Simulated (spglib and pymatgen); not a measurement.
Space group Ima2 (No. 46); a = 7.5036 Å, b = 10.5507 Å, c = 7.4461 Å, α = 90.00°, β = 90.00°, γ = 90.00°

```json
[
 {"atom": "K", "site": "4b", "symmetry": "m..", "x": "0.7500", "y": "0.2324", "z": "0.2818"},
 {"atom": "Ta", "site": "4a", "symmetry": "..2", "x": "0.0000", "y": "0.0000", "z": "0.9985"},
 {"atom": "W", "site": "4b", "symmetry": "m..", "x": "0.2500", "y": "0.2497", "z": "0.2476"},
 {"atom": "O", "site": "4b", "symmetry": "m..", "x": "0.7500", "y": "0.0637", "z": "0.0017"},
 {"atom": "O", "site": "4b", "symmetry": "m..", "x": "0.2500", "y": "0.3065", "z": "0.0000"},
 {"atom": "O", "site": "8c", "symmetry": "1", "x": "0.0664", "y": "0.3718", "z": "0.3140"},
 {"atom": "O", "site": "8c", "symmetry": "1", "x": "0.0675", "y": "0.1273", "z": "0.1861"}
]
```

### Question
List the strongest reflections for Cu Kα radiation (λ = 1.54184 Å).

### Answer
Simulated powder pattern, Cu Kα, λ = 1.54184 Å (kinematic, ideal powder, no thermal factors, no anomalous dispersion; the 30 strongest lines at most, above 1 %, up to 2θ = 90°):

| 2θ (°) | d (Å) | I/Imax (%) | hkl |
|---|---|---|---|
| 14.49 | 6.115 | 67 | (110) |
| 14.56 | 6.084 | 100 | (011) |
| 27.94 | 3.193 | 34 | (211) |
| 28.02 | 3.184 | 11 | (130) |
| 28.06 | 3.180 | 39 | (112)+(031) |
| 29.21 | 3.057 | 72 | (220) |
| 29.36 | 3.042 | 71 | (022) |
| 33.92 | 2.643 | 34 | (202) |
| 33.99 | 2.638 | 17 | (040) |
| 37.06 | 2.426 | 10 | (231) |
| 37.15 | 2.420 | 6.3 | (132) |
| 44.45 | 2.038 | 6.2 | (330) |
| 44.61 | 2.031 | 7.9 | (213)+(150) |
| 44.69 | 2.028 | 7.9 | (033) |
| 48.53 | 1.876 | 10 | (400) |
| 48.78 | 1.867 | 40 | (242) |
| 48.93 | 1.862 | 9.6 | (004) |
| 50.94 | 1.793 | 6.9 | (411) |
| 51.16 | 1.786 | 7.5 | (251) |
| 51.21 | 1.784 | 7.5 | (233) |
| 57.74 | 1.597 | 21 | (422) |
| 57.92 | 1.592 | 11 | (260) |
| 58.01 | 1.590 | 30 | (224)+(062) |
| 60.57 | 1.529 | 9.7 | (440) |
| 60.91 | 1.521 | 8.9 | (044) |
| 71.38 | 1.321 | 6.2 | (404) |
| 78.93 | 1.213 | 8.5 | (462) |
| 79.16 | 1.210 | 8.3 | (264) |
| 81.47 | 1.181 | 7.8 | (444) |
| 81.58 | 1.180 | 7.8 | (282) |

Coordinates from mp-1223039 of the Materials Project (computed, not measured). By spglib and pymatgen, symprec 0.01 Å.
